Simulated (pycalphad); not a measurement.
## Effect of Mn content in Mg-Al-Mn

Computed with pycalphad from the COST 507 light-alloy database (1999), at 1 atm. The data set is of 1999 and partly superseded. Amounts are mole fractions of atoms.

| alloy | liquidus (K) | first solid | solidus (K) | phases at 725 K |
|---|---|---|---|---|
| Mg-0.6434Al-3.064Mn (wt.%) | 1114 | CUB_A13 | 920 | HCP_A3 0.98, CUB_A13 0.02 |
| Mg-0.6379Al-4.557Mn (wt.%) | 1189 | CUB_A13 | 922 | HCP_A3 0.97, CUB_A13 0.03 |
| Mg-0.6326Al-6.025Mn (wt.%) | 1249 | CUB_A13 | 923 | HCP_A3 0.97, CUB_A13 0.03 |
| Mg-0.6221Al-8.888Mn (wt.%) | 1348 | HCP_A3 | 923 | HCP_A3 0.95, CUB_A13 0.05 |

HCP_A3 is hcp; CUB_A13 is β-Mn.
